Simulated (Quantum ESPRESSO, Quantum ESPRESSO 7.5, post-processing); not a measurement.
## Complex bands of CsGeF3 (cubic perovskite type) under compression and tension

Wanted: energy, gap and decay constants of CsGeF3 (cubic perovskite type) over a range of lattice constants.

Calculated with Quantum ESPRESSO 7.5; plane-wave DFT, PBE, GBRV ultrasoft pseudopotentials.

Most raw output is cut from this account.

The structure was built from a prototype and need not be the compound's stable phase.

**1. Starting point**

It takes space group Pm-3m (No. 221, cubic). The conventional cell has a = 4.276 Å, b = 4.276 Å, c = 4.276 Å, α = 90.00°, β = 90.00°, γ = 90.00°. Nearest to Cs lie 12 F at 3.02 Å. Nearest to F lie 2 Ge at 2.14 Å and 4 Cs at 3.02 Å. Nearest to Ge lie 6 F at 2.14 Å. Farther neighbours and most contacts between anions are not listed.

**2. Self-consistent run, a = 4.276 Å**

pwcond needs a cell whose third axis lies along the current and stands perpendicular to the other two.

The input, a0.scf.in:

```
&control
  prefix = 'a0.scf'
  outdir = './out'
  pseudo_dir = './pseudo'
  calculation = 'scf'
  tprnfor = .true.
/
&system
  ibrav = 0
  nat = 5
  ntyp = 3
  ecutwfc = 40
  ecutrho = 200
  occupations = 'fixed'
  nbnd = 26
/
&electrons
  conv_thr = 1e-09
  mixing_beta = 0.6
  electron_maxstep = 120
/
ATOMIC_SPECIES
  Cs  132.9055  cs_pbe_v1.uspp.F.UPF
  F   18.9984  f_pbe_v1.4.uspp.F.UPF
  Ge  72.6300  ge_pbe_v1.4.uspp.F.UPF
CELL_PARAMETERS angstrom
  4.27600000000000 0.00000000000000 0.00000000000000
  0.00000000000000 4.27600000000000 0.00000000000000
  0.00000000000000 0.00000000000000 4.27600000000000
ATOMIC_POSITIONS crystal
  Cs  0.000000000000 0.000000000000 0.000000000000
  F   0.500000000000 0.500000000000 0.000000000000
  Ge  0.500000000000 0.500000000000 0.500000000000
  F   0.500000000000 0.000000000000 0.500000000000
  F   0.000000000000 0.500000000000 0.500000000000
K_POINTS automatic
  6 6 6 0 0 0
```

Started as:

```
$ OMP_NUM_THREADS=1 mpirun -n 2 pw.x -nk 2 -in a0.scf.in > a0.scf.out
```

It took 6.9 s on 2 MPI ranks of Intel Xeon 6975P-C (Granite Rapids), shared host; peak memory 0.19 GiB.

Numbers from this step:

| Quantity | Value |
| --- | --- |
| free energy | -5753.9146 eV |
| valence top, on the run's zero | 9.573 eV |
| conduction bottom, on the run's zero | 10.60 eV |
| gap by band count | 1.025 eV |

**3. Complex bands with pwcond.x, a = 4.276 Å**

ikind = 0 solves one period of the crystal for all kz, real and complex, at each energy and k across. ewind and epsproj trim the two-dimensional plane-wave basis; nz1 sets the subslabs.

The input, a0.cbs.in:

```
&inputcond
  outdir = './out'
  prefixl = 'a0.scf'
  band_file = 'a0.cbs'
  ikind = 0
  ewind = 4.0
  epsproj = 1e-05
  nz1 = 7
  energy0 = 9.45
  denergy = -0.35
/
3
  0.00000000 0.00000000 1.00000000
  0.50000000 0.00000000 1.00000000
  0.50000000 0.50000000 1.00000000
31
```

Started as:

```
$ OMP_NUM_THREADS=1 mpirun -n 2 pwcond.x -in a0.cbs.in > a0.cbs.out
```

Elapsed: 95 s, on 2 MPI ranks; peak memory 0.19 GiB.

K across = (0, 0) in the cell's reciprocal vectors; values within 0.0025 1/Å of each other count once, columns are sorted by size at each energy, a dash where no further value was kept. Table of Im kz of the slowest decaying states by energy, zero at the highest filled level of the SCF mesh:

```csv
energy (eV),decay 1 (Å⁻¹),decay 2 (Å⁻¹),decay 3 (Å⁻¹)
-1.05,0.282,0.529,0.749
-0.70,0.289,0.519,0.732
0.00,0.289,0.491,0.691
0.35,0.282,0.473,0.666
1.05,0.252,0.43,0.604
1.40,0.225,0.402,0.566
2.10,0.12,0.333,0.468
2.45,0.287,0.401,0.643
2.80,0.223,0.31,0.605
3.50,0.512,0.783,0.888
3.85,0.119,0.454,0.651
4.55,0.109,0.207,0.22
4.90,0.213,0.296,0.584
5.60,0.178,0.32,0.386
5.95,0.222,0.412,1.28
6.30,0.165,0.31,0.43
7.00,0.186,0.265,0.399
7.35,0.24,0.291,0.431
8.05,0.249,0.316,0.446
8.40,0.225,0.319,0.438
9.10,0.084,0.093,0.153
9.45,0.093,0.166,0.295
```

K across = (1/2, 0) in the cell's reciprocal vectors; values within 0.0025 1/Å of each other count once, columns are sorted by size at each energy, a dash where no further value was kept. The Im kz of the slowest decaying states by energy, zero at the highest filled level of the SCF mesh:

```csv
energy (eV),decay 1 (Å⁻¹),decay 2 (Å⁻¹),decay 3 (Å⁻¹)
-1.05,0.161,0.666,0.728
-0.70,0.205,0.644,0.725
-0.35,0.23,0.621,0.719
0.00,0.244,0.596,0.709
0.35,0.25,0.568,0.698
0.70,0.247,0.536,0.683
1.05,0.238,0.5,0.665
1.40,0.22,0.456,0.645
1.75,0.191,0.396,0.596
2.10,0.142,0.288,0.501
2.45,0.128,0.566,0.653
2.80,0.422,0.534,0.572
3.15,0.474,0.495,0.865
3.50,0.377,0.457,0.531
3.85,0.276,0.413,0.543
4.55,0.308,0.515,0.603
4.90,0.169,0.239,0.43
5.25,0.139,0.248,0.251
5.60,0.302,0.366,0.475
5.95,0.183,0.264,0.341
6.30,0.036,0.076,0.369
6.65,0.389,0.472,0.656
7.00,0.263,0.403,0.508
7.35,0.33,0.412,0.535
7.70,0.352,0.416,0.558
8.05,0.353,0.414,0.513
8.40,0.341,0.386,0.439
8.75,0.039,0.266,0.319
9.10,0.03,0.034,0.194
9.45,0.192,0.243,0.387
```

K across = (1/2, 1/2) in the cell's reciprocal vectors; values within 0.0025 1/Å of each other count once, columns are sorted by size at each energy, a dash where no further value was kept. The Im kz of the slowest decaying states by energy, zero at the highest filled level of the SCF mesh:

```csv
energy (eV),decay 1 (Å⁻¹),decay 2 (Å⁻¹),decay 3 (Å⁻¹)
-1.05,0.499,1.07,1.10
-0.70,0.471,1.04,1.08
0.00,0.386,0.914,1.08
0.35,0.089,0.324,0.859
1.05,0.765,1.05,1.07
1.40,0.722,1.04,1.06
2.10,0.638,1.01,1.04
2.45,0.04,0.596,0.998
2.80,0.198,0.553,0.981
3.50,0.296,0.46,0.944
3.85,0.317,0.407,0.923
4.55,0.276,0.329,0.876
4.90,0.059,0.179,0.321
5.60,0.268,0.79,0.894
5.95,0.207,0.756,0.878
6.30,0.03,0.717,0.852
7.00,0.614,0.775,0.821
7.35,0.16,0.227,0.522
8.05,0.417,0.48,0.565
8.40,0.398,0.484,0.498
9.10,0.072,0.252,0.377
9.45,0.148,0.205,0.286
```

**4. SCF with pw.x, a = 4.413 Å**

a1.scf.in is the input of step 2 with these lines changed:

```diff
@@ -1,3 +1,3 @@
 &control
-  prefix = 'a0.scf'
+  prefix = 'a1.scf'
   outdir = './out'
@@ -26,5 +26,5 @@
 CELL_PARAMETERS angstrom
-  4.27600000000000 0.00000000000000 0.00000000000000
-  0.00000000000000 4.27600000000000 0.00000000000000
-  0.00000000000000 0.00000000000000 4.27600000000000
+  4.41300000000000 0.00000000000000 0.00000000000000
+  0.00000000000000 4.41300000000000 0.00000000000000
+  0.00000000000000 0.00000000000000 4.41300000000000
 ATOMIC_POSITIONS crystal
```

Started as:

```
$ OMP_NUM_THREADS=1 mpirun -n 2 pw.x -nk 2 -in a1.scf.in > a1.scf.out
```

Run time: 7.7 s. Hardware: 2 MPI ranks; peak memory 0.19 GiB.

This step gave:

- free energy: -5754.4076 eV
- valence top, on the run's zero: 7.620 eV
- conduction bottom, on the run's zero: 9.191 eV
- gap by band count: 1.571 eV

**5. Complex bands with pwcond.x, a = 4.413 Å**

a1.cbs.in is the input of step 3 with these lines changed:

```diff
@@ -2,4 +2,4 @@
   outdir = './out'
-  prefixl = 'a0.scf'
-  band_file = 'a0.cbs'
+  prefixl = 'a1.scf'
+  band_file = 'a1.cbs'
   ikind = 0
```

Started as:

```
$ OMP_NUM_THREADS=1 mpirun -n 2 pwcond.x -in a1.cbs.in > a1.cbs.out
```

The job ended after 1.7 min (2 MPI ranks; peak memory 0.19 GiB; 3.4 min of CPU time).

K across = (0, 0) in the cell's reciprocal vectors; values within 0.0025 1/Å of each other count once, columns are sorted by size at each energy, a dash where no further value was kept. Table of Im kz of the slowest decaying states by energy, zero at the highest filled level of the SCF mesh:

```csv
energy (eV),decay 1 (Å⁻¹),decay 2 (Å⁻¹),decay 3 (Å⁻¹)
-1.05,0.274,0.559,0.791
-0.70,0.286,0.553,0.781
-0.35,0.293,0.545,0.769
0.00,0.294,0.534,0.754
0.35,0.291,0.521,0.736
0.70,0.283,0.506,0.716
1.05,0.27,0.488,0.692
1.40,0.25,0.468,0.665
1.75,0.221,0.445,0.634
2.10,0.178,0.419,0.599
2.45,0.104,0.389,0.557
2.80,0.354,0.508,0.673
3.15,0.312,0.448,0.636
3.50,0.26,0.371,0.595
3.85,0.184,0.255,0.547
4.20,0.492,0.589,0.888
4.55,0.107,0.42,0.426
4.90,0.04,0.111,0.115
5.25,0.191,0.238,0.675
5.60,0.208,0.291,0.585
5.95,0.089,0.272,0.348
6.30,0.101,0.317,0.333
6.65,0.161,0.375,0.411
7.00,0.239,0.407,0.428
7.35,0.075,0.284,0.435
7.70,0.217,0.313,0.445
8.05,0.257,0.33,0.446
8.40,0.266,0.34,0.443
8.75,0.047,0.255,0.343
9.10,0.062,0.155,0.225
9.45,0.075,0.173,0.187
```

**6. SCF with pw.x, a = 4.549 Å**

a2.scf.in is the input of step 4 with these lines changed:

```diff
@@ -1,3 +1,3 @@
 &control
-  prefix = 'a1.scf'
+  prefix = 'a2.scf'
   outdir = './out'
@@ -26,5 +26,5 @@
 CELL_PARAMETERS angstrom
-  4.41300000000000 0.00000000000000 0.00000000000000
-  0.00000000000000 4.41300000000000 0.00000000000000
-  0.00000000000000 0.00000000000000 4.41300000000000
+  4.54900000000000 0.00000000000000 0.00000000000000
+  0.00000000000000 4.54900000000000 0.00000000000000
+  0.00000000000000 0.00000000000000 4.54900000000000
 ATOMIC_POSITIONS crystal
```

Started as:

```
$ OMP_NUM_THREADS=1 mpirun -n 2 pw.x -nk 2 -in a2.scf.in > a2.scf.out
```

The job ended after 7.7 s (2 MPI ranks; peak memory 0.2 GiB).

Read from the output:

* free energy: -5754.5610 eV
* valence top, on the run's zero: 5.928 eV
* conduction bottom, on the run's zero: 7.937 eV
* gap by band count: 2.009 eV

The run needed 9 iterations to bring the estimated error under 1e-09 Ry.

**7. Complex band structure, a = 4.549 Å**

a2.cbs.in is the input of step 5 with these lines changed:

```diff
@@ -2,4 +2,4 @@
   outdir = './out'
-  prefixl = 'a1.scf'
-  band_file = 'a1.cbs'
+  prefixl = 'a2.scf'
+  band_file = 'a2.cbs'
   ikind = 0
```

Started as:

```
$ OMP_NUM_THREADS=1 mpirun -n 2 pwcond.x -in a2.cbs.in > a2.cbs.out
```

Wall time 1.9 min (2 MPI ranks); peak memory 0.2 GiB; 3.7 min of CPU time.

K across = (0, 0) in the cell's reciprocal vectors; values within 0.0025 1/Å of each other count once, columns are sorted by size at each energy, a dash where no further value was kept. The Im kz of the slowest decaying states by energy, zero at the highest filled level of the SCF mesh:

```csv
energy (eV),decay 1 (Å⁻¹),decay 2 (Å⁻¹),decay 3 (Å⁻¹)
-1.05,0.263,0.578,0.808
-0.70,0.28,0.576,0.809
-0.35,0.291,0.572,0.803
0.00,0.296,0.565,0.794
0.35,0.296,0.555,0.782
0.70,0.292,0.543,0.768
1.05,0.282,0.529,0.75
1.40,0.267,0.512,0.73
1.75,0.244,0.494,0.707
2.10,0.211,0.472,0.68
2.45,0.161,0.448,0.649
2.80,0.055,0.421,0.614
3.15,0.389,0.573,0.698
3.50,0.354,0.525,0.662
3.85,0.311,0.466,0.623
4.20,0.26,0.39,0.579
4.55,0.19,0.279,0.507
4.90,0.044,0.311,0.473
5.25,0.082,0.411,0.801
5.60,0.11,0.359,0.729
5.95,0.147,0.221,0.352
6.30,0.194,0.309,0.374
6.65,0.18,0.36,0.4
7.00,0.108,0.178,0.232
7.35,0.257,0.416,0.446
7.70,0.302,0.43,0.466
8.05,0.192,0.33,0.438
8.40,0.256,0.346,0.44
8.75,0.275,0.354,0.438
9.10,0.052,0.147,0.27
9.45,0.069,0.198,0.248
```

K across = (1/2, 0) in the cell's reciprocal vectors; values within 0.0025 1/Å of each other count once, columns are sorted by size at each energy, a dash where no further value was kept. Im kz of the slowest decaying states against energy, zero at the highest filled level of the SCF mesh:

```csv
energy (eV),decay 1 (Å⁻¹),decay 2 (Å⁻¹),decay 3 (Å⁻¹)
-1.05,0.07,0.757,0.843
-0.70,0.172,0.737,0.768
0.00,0.241,0.694,0.774
0.35,0.254,0.67,0.771
1.05,0.258,0.615,0.757
1.40,0.248,0.583,0.739
2.10,0.205,0.496,0.649
2.45,0.163,0.422,0.574
2.80,0.083,0.2,0.414
3.50,0.513,0.615,0.673
3.85,0.56,0.583,0.595
4.55,0.437,0.505,0.602
4.90,0.36,0.459,0.548
5.60,0.121,0.218,0.343
5.95,0.263,0.275,0.489
6.30,0.14,0.31,0.317
7.00,0.255,0.371,0.386
7.35,0.388,0.493,0.737
8.05,0.213,0.405,0.567
8.40,0.279,0.406,0.604
9.10,0.096,0.298,0.381
9.45,0.119,0.282,0.344
```

K across = (1/2, 1/2) in the cell's reciprocal vectors; values within 0.0025 1/Å of each other count once, columns are sorted by size at each energy, a dash where no further value was kept. Table of Im kz of the slowest decaying states by energy, zero at the highest filled level of the SCF mesh:

```csv
energy (eV),decay 1 (Å⁻¹),decay 2 (Å⁻¹),decay 3 (Å⁻¹)
-1.05,0.579,0.885,1.08
-0.70,0.571,0.948,1.09
-0.35,0.556,1.01,1.09
0.00,0.535,1.07,1.08
0.35,0.135,0.506,1.02
0.70,0.162,0.467,0.954
1.05,0.164,0.416,0.898
1.40,0.147,0.346,0.848
1.75,0.105,0.236,0.802
2.10,0.759,1.04,1.15
2.45,0.718,1.02,1.14
2.80,0.677,1.01,1.13
3.15,0.202,0.637,0.991
3.50,0.294,0.596,0.973
3.85,0.346,0.554,0.954
4.55,0.4,0.461,0.911
4.90,0.408,0.887,-
5.25,0.081,0.348,0.413
5.60,0.12,0.276,0.407
5.95,0.122,0.176,0.393
6.30,0.08,0.366,0.77
6.65,0.322,0.733,0.912
7.00,0.239,0.691,0.878
7.35,0.64,0.84,0.903
7.70,0.573,0.798,0.847
8.05,0.231,0.414,0.752
8.40,0.364,0.47,0.699
8.75,0.451,0.495,0.588
9.10,0.402,0.502,0.512
9.45,0.038,0.488,0.508
```

**8. Self-consistent run, a = 4.686 Å**

a3.scf.in is the input of step 6 with these lines changed:

```diff
@@ -1,3 +1,3 @@
 &control
-  prefix = 'a2.scf'
+  prefix = 'a3.scf'
   outdir = './out'
@@ -26,5 +26,5 @@
 CELL_PARAMETERS angstrom
-  4.54900000000000 0.00000000000000 0.00000000000000
-  0.00000000000000 4.54900000000000 0.00000000000000
-  0.00000000000000 0.00000000000000 4.54900000000000
+  4.68600000000000 0.00000000000000 0.00000000000000
+  0.00000000000000 4.68600000000000 0.00000000000000
+  0.00000000000000 0.00000000000000 4.68600000000000
 ATOMIC_POSITIONS crystal
```

Started as:

```
$ OMP_NUM_THREADS=1 mpirun -n 2 pw.x -nk 2 -in a3.scf.in > a3.scf.out
```

Run time: 8.7 s. Hardware: 2 MPI ranks; peak memory 0.21 GiB; 17 s of CPU time.

This step gave:

* free energy: -5754.4700 eV
* valence top, on the run's zero: 4.447 eV
* conduction bottom, on the run's zero: 6.798 eV
* gap by band count: 2.350 eV

**9. Complex band structure, a = 4.686 Å**

a3.cbs.in is the input of step 7 with these lines changed:

```diff
@@ -2,4 +2,4 @@
   outdir = './out'
-  prefixl = 'a2.scf'
-  band_file = 'a2.cbs'
+  prefixl = 'a3.scf'
+  band_file = 'a3.cbs'
   ikind = 0
```

Started as:

```
$ OMP_NUM_THREADS=1 mpirun -n 2 pwcond.x -in a3.cbs.in > a3.cbs.out
```

Wall time 2 min (2 MPI ranks); peak memory 0.2 GiB; 4 min of CPU time.

Read from the output:

* peak of the smallest κ at (1/2, 0): 0.264 Å⁻¹

K across = (0, 0) in the cell's reciprocal vectors; values within 0.0025 1/Å of each other count once, columns are sorted by size at each energy, a dash where no further value was kept. Table of Im kz of the slowest decaying states by energy, zero at the highest filled level of the SCF mesh:

```csv
energy (eV),decay 1 (Å⁻¹),decay 2 (Å⁻¹),decay 3 (Å⁻¹)
-1.05,0.246,0.586,0.794
-0.70,0.27,0.59,0.816
-0.35,0.285,0.59,0.82
0.00,0.295,0.587,0.818
0.35,0.299,0.58,0.812
0.70,0.297,0.571,0.802
1.05,0.291,0.56,0.79
1.40,0.278,0.546,0.775
1.75,0.259,0.529,0.757
2.10,0.232,0.511,0.736
2.45,0.191,0.49,0.712
2.80,0.125,0.466,0.684
3.15,0.439,0.652,0.747
3.50,0.408,0.616,0.716
3.85,0.374,0.573,0.682
4.55,0.285,0.459,0.545
4.90,0.225,0.371,0.377
5.25,0.136,0.25,0.512
5.60,0.035,0.467,0.826
5.95,0.219,0.435,0.756
6.30,0.137,0.27,0.427
6.65,0.272,0.275,0.434
7.00,0.242,0.34,0.448
7.35,0.171,0.214,0.314
7.70,0.281,0.406,0.478
8.05,0.319,0.422,0.492
8.40,0.187,0.343,0.43
8.75,0.26,0.356,0.433
9.10,0.051,0.132,0.283
9.45,0.069,0.205,0.28
```

**10. Ground state, a = 4.822 Å**

a4.scf.in is the input of step 8 with these lines changed:

```diff
@@ -1,3 +1,3 @@
 &control
-  prefix = 'a3.scf'
+  prefix = 'a4.scf'
   outdir = './out'
@@ -26,5 +26,5 @@
 CELL_PARAMETERS angstrom
-  4.68600000000000 0.00000000000000 0.00000000000000
-  0.00000000000000 4.68600000000000 0.00000000000000
-  0.00000000000000 0.00000000000000 4.68600000000000
+  4.82200000000000 0.00000000000000 0.00000000000000
+  0.00000000000000 4.82200000000000 0.00000000000000
+  0.00000000000000 0.00000000000000 4.82200000000000
 ATOMIC_POSITIONS crystal
```

Started as:

```
$ OMP_NUM_THREADS=1 mpirun -n 2 pw.x -nk 2 -in a4.scf.in > a4.scf.out
```

Run time: 10 s. Hardware: 2 MPI ranks; peak memory 0.26 GiB.

Read from the output:

- free energy: -5754.2050 eV
- valence top, on the run's zero: 3.176 eV
- conduction bottom, on the run's zero: 5.774 eV
- gap by band count: 2.598 eV

**11. Complex band structure, a = 4.822 Å**

a4.cbs.in is the input of step 9 with these lines changed:

```diff
@@ -2,4 +2,4 @@
   outdir = './out'
-  prefixl = 'a3.scf'
-  band_file = 'a3.cbs'
+  prefixl = 'a4.scf'
+  band_file = 'a4.cbs'
   ikind = 0
```

Started as:

```
$ OMP_NUM_THREADS=1 mpirun -n 2 pwcond.x -in a4.cbs.in > a4.cbs.out
```

Run time: 2.3 min. Hardware: 2 MPI ranks; peak memory 0.21 GiB.

Read from the output:

```
peak of the smallest κ at (1/2, 0) : 0.269 Å⁻¹
```

K across = (0, 0) in the cell's reciprocal vectors; values within 0.0025 1/Å of each other count once, columns are sorted by size at each energy, a dash where no further value was kept. The Im kz of the slowest decaying states by energy, zero at the highest filled level of the SCF mesh:

```csv
energy (eV),decay 1 (Å⁻¹),decay 2 (Å⁻¹),decay 3 (Å⁻¹)
-1.05,0.223,0.58,0.765
-0.70,0.256,0.594,0.798
-0.35,0.278,0.6,0.823
0.00,0.291,0.602,0.828
0.35,0.299,0.599,0.828
0.70,0.3,0.593,0.824
1.05,0.296,0.584,0.816
1.40,0.286,0.572,0.806
1.75,0.27,0.557,0.792
2.10,0.245,0.54,0.775
2.45,0.21,0.521,0.755
2.80,0.155,0.499,0.733
3.15,0.474,0.706,0.784
3.50,0.446,0.676,0.757
3.85,0.415,0.641,0.727
4.55,0.337,0.554,0.658
4.90,0.288,0.384,0.496
5.25,0.226,0.423,0.579
5.60,0.129,0.145,0.32
5.95,0.048,0.105,0.296
6.30,0.34,0.481,0.762
6.65,0.058,0.346,0.474
7.00,0.259,0.327,0.476
7.35,0.157,0.282,0.332
7.70,0.198,0.253,0.324
8.05,0.304,0.401,0.503
8.40,0.334,0.416,0.512
8.75,0.213,0.351,0.424
9.10,0.057,0.114,0.275
9.45,0.073,0.212,0.292
```

**12. The series side by side**

Energy, gap and decay by lattice constant:

```csv
a (Å),energy over the lowest (eV a cell),gap on the mesh (eV),slowest κ at mid-gap (1/Å),at k across,peak of κ at the zone centre (1/Å)
4.276,0.646,1.02,0.087,"(1/2, 1/2)",-
4.413,0.153,1.57,0.131,"(1/2, 1/2)",-
4.549,0.000,2.01,0.164,"(1/2, 1/2)",-
4.686,0.091,2.35,0.187,"(1/2, 1/2)",-
4.822,0.356,2.60,0.206,"(1/2, 1/2)",-
```

**13. A check by hand**

Through 10 Å of barrier T ∝ exp(−2κd) is exp(−20 × 0.087) = 0.18 at a = 4.276 Å and exp(−20 × 0.206) = 0.016 at 4.822 Å, interfaces aside.

**14. Results**

```json
{
  "lattice constant of least energy": "4.560 Å",
  "at a = 4.276 Å: gap, slowest decay at mid-gap": "1.02 eV, 0.087 1/Å",
  "at a = 4.413 Å: gap, slowest decay at mid-gap": "1.57 eV, 0.131 1/Å",
  "at a = 4.549 Å: gap, slowest decay at mid-gap": "2.01 eV, 0.164 1/Å",
  "at a = 4.686 Å: gap, slowest decay at mid-gap": "2.35 eV, 0.187 1/Å",
  "at a = 4.822 Å: gap, slowest decay at mid-gap": "2.60 eV, 0.206 1/Å"
}
```

**Reading.** At a = 4.549 Å, the point nearest the energy minimum, the gap is 2.01 eV and the slowest state decays with κ = 0.164 1/Å at mid-gap (PBE, GBRV ultrasoft). A third-order Birch-Murnaghan fit puts the least energy at a = 4.560 Å. As the lattice grows from 4.28 to 4.82 Å the gap rises (1.02 to 2.60 eV) and the slowest decay at mid-gap rises (0.087 to 0.206 1/Å). Of the three points across the current, the slowest decay belongs to (1/2, 1/2) throughout. In a two-band model κ at mid-gap is 0.5123 √(m* E_g/4) with m* in electron masses; the values here ask for m* of 0.11 to 0.25, while κ/E_g runs from 0.079 to 0.085 1/(Å eV). κ at mid-gap is interpolated between grid points. Where the gap is indirect this mass is a fitting number, not a band mass. The cubic structure is imposed; its stability was not tested, and many such compounds tilt or take other structures. Only three points across the current were solved, and the gap is that of the SCF mesh. A semilocal gap is too small, and so are decay constants deep inside it. Spin-orbit coupling is left out; depending on the atoms that carry the levels of interest, it can split and shift them by tens to hundreds of meV.

[Logs are printed without paths, hosts, clocks, repeated set-up lines and the standing remarks that a program may print on its own settings, such as how far it seeks lower states.]

[Hosts, paths, dates, database ids (printed as entryN), source tags and the programs' standing remarks are cut or masked in the printed files.]

[Maps of the electrostatic potential energy from the unnamed code leave out the sawtooth potential of an applied field or a dipole correction, so their vacuum need not be flat; planar profiles and work functions include it.]
